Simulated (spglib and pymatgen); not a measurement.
Eu3Ti2O7 structure problem

A powder of Eu₃Ti₂O₇ is tetragonal.

Simulated powder pattern, Cu Kα, λ = 1.54184 Å (kinematic, ideal powder, no thermal factors, no anomalous dispersion; the 18 strongest lines at most, above 1 %, up to 2θ = 90°):

| 2θ (°) | I/Imax (%) |
|---|---|
| 23.07 | 27 |
| 26.38 | 14 |
| 31.72 | 100 |
| 32.24 | 64 |
| 42.13 | 34 |
| 44.70 | 12 |
| 46.25 | 35 |
| 52.30 | 7.2 |
| 54.02 | 8.8 |
| 55.04 | 12 |
| 56.18 | 14 |
| 57.17 | 38 |
| 66.27 | 13 |
| 67.47 | 10 |
| 74.66 | 9.9 |
| 76.48 | 8.1 |
| 76.77 | 10 |
| 82.83 | 9.8 |

**Question.** Assign Miller indices and find the cell.

**Answer.** Centring I, a = b = 3.926 Å, c = 20.275 Å, α = β = γ = 90.00°. Lines: 23.07° (101), 26.38° (006), 31.72° (105), 32.24° (110), 42.13° (116), 44.70° (0 0 10), 46.25° (200), 52.30° (211), 54.02° (206), 55.04° (1 0 11), 56.18° (1 1 10), 57.17° (215), 66.27° (2 0 10), 67.47° (220), 74.66° (2 1 11), 76.48° (305), 76.77° (310), 82.83° (316)+(2 0 14). The structure behind the pattern has space group I4/mmm (No. 139); the lines alone need not fix it.

Coordinates from mp-1212973 of the Materials Project (computed, not measured). By spglib and pymatgen, symprec 0.01 Å.
